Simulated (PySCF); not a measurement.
Gas-phase reaction: 2 TiO₂ + H₂O + 3 Cl₂ = 2 TiCl₃OH + O₃

Computed with PySCF (xtb for GFN2) and rigid-rotor harmonic-oscillator thermochemistry at 1 bar. † marks an energy on the PBE0/def2-TZVP geometry and frequencies; other levels use their own. 6-31G* has spherical d functions here. All species are closed-shell singlets. B3LYP is the form with VWN-RPA correlation. TiCl₃OH: computed as isolated molecules; such fragments, hydroxides, amides, oligomers or adducts are transient or little studied in the gas. Strong static correlation: O₃. Warning, point group unlike the PBE0 one: TiCl₃OH (GFN2-xTB, HF/6-31G*).

B3LYP/6-31G* gives ΔH°(298 K) = -871 kJ.

Task: What do HF/6-31G*, PBE0/def2-SVP†, GFN2-xTB give?

Result: HF/6-31G*: -886 kJ; PBE0/def2-SVP†: -933 kJ; GFN2-xTB: -1192 kJ. For scale, ΔH°(298 K) is -871 kJ at this level, -831 kJ at ωB97M-V/def2-TZVP†, and runs from -1192 to -724 kJ over the 19 levels computed († marks an energy on the PBE0/def2-TZVP geometry).
